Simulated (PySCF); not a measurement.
Gas-phase reaction: SnI₄ + 2 HI = SnH₂ + 3 I₂

Energies from PySCF, thermal terms from the rigid-rotor harmonic-oscillator model, ideal gas at 1 bar. † marks an energy on the PBE0/def2-TZVP geometry and frequencies; other levels use their own. MP2 freezes the core. All species are closed-shell singlets. I, Sn: scalar-relativistic def2 core potential, no spin-orbit coupling. SnH₂: computed as isolated molecules; such fragments, hydroxides, amides, oligomers or adducts are transient or little studied in the gas. MP2 isn't extrapolated to the basis-set limit.

PBE0/def2-QZVP† gives ΔH°(298 K) = 487 kJ.

What do PBE0/def2-TZVP, BLYP/def2-TZVP†, MP2/def2-SVP† give?

PBE0/def2-TZVP: 491 kJ; BLYP/def2-TZVP†: 415 kJ; MP2/def2-SVP†: 580 kJ. For scale, ΔH°(298 K) is 487 kJ at this level, 496 kJ at ωB97M-V/def2-TZVP†, and runs from 376 to 580 kJ over the 17 levels computed.
